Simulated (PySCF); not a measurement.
Gas-phase reaction: SiH4 + 4 Cl + 4 F = SiF4 + 4 HCl

Method: PySCF energies plus ideal-gas RRHO corrections (1 bar). 'Table' is the NASA 1993 thermochemical table (part measured, part estimated). † marks an energy on the PBE0/def2-TZVP geometry and frequencies. CCSD(T) freezes the core. Open shells (unrestricted): Cl (multiplicity 2, electronic degeneracy 6), F (multiplicity 2, electronic degeneracy 6); the rest are closed-shell singlets. Spin-orbit splitting is ignored; it lowers the true energy and changes the entropy of Cl, F. CCSD(T) isn't extrapolated to the basis-set limit; its ΔH°(298 K) is -2498.0 kJ in def2-SVP and -2727.8 kJ in def2-TZVPP. The harmonic model lacks anharmonicity and excited electronic states, which grow with temperature; levels with a mode under 35 cm⁻¹ are left out.

ΔH° and ΔS° at 298 K: table -2821 kJ, -470 J/K; BLYP/def2-TZVP† -2727 kJ, -489 J/K; CCSD(T)/def2-SVP† -2498 kJ, -489 J/K; HF/def2-TZVP† -1982 kJ, -489 J/K.

With the heat capacities included, give log10 K at 500, 1000, 1200, 1800, 2000 K for each.


| T (K) | table | BLYP/def2-TZVP† | CCSD(T)/def2-SVP† | HF/def2-TZVP† |
|---|---|---|---|---|
| 500 | 270.0 | 259.2 | 235.3 | 181.4 |
| 1000 | 122.0 | 116.4 | 104.4 | 77.5 |
| 1200 | 97.2 | 92.5 | 82.5 | 60.1 |
| 1800 | 55.8 | 52.6 | 45.9 | 31.0 |
| 2000 | 47.5 | 44.6 | 38.6 | 25.1 |
Ten kJ in ΔG° is worth 1.04 decades in K at 500 K and 0.26 at 2000 K. Holding ΔH° and ΔS° at their 298 K values would give 49.1 (table), 45.7 (BLYP/def2-TZVP†), 39.7 (CCSD(T)/def2-SVP†) at 2000 K.
